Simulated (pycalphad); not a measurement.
CALPHAD calculation (pycalphad, COST 507 light-alloy database (1999)), 1 atm. These are 1990s assessments: newer ones move some temperatures and phases. Phase fractions are per mole of atoms.

Problem. Give the equilibrium state of Al-54.52Fe (wt.%) at 877 °C.

Solution. AL2FE, fraction 0.788, with 50.9 Fe wt.%; ordered bcc (B2), fraction 0.212, with 66.6 Fe wt.%.

Problem. Give the equilibrium state of Al-54.52Fe (wt.%) at 1102 °C.

Solution. AL2FE, fraction 0.500, with 50.9 Fe wt.%; AL5FE4, fraction 0.500, with 58.0 Fe wt.%.

Database names, with the compositions (at.%) that they take in these runs: AL5FE4: Al 60-62 Fe 38-40; AL2FE: Al 67 Fe 33.
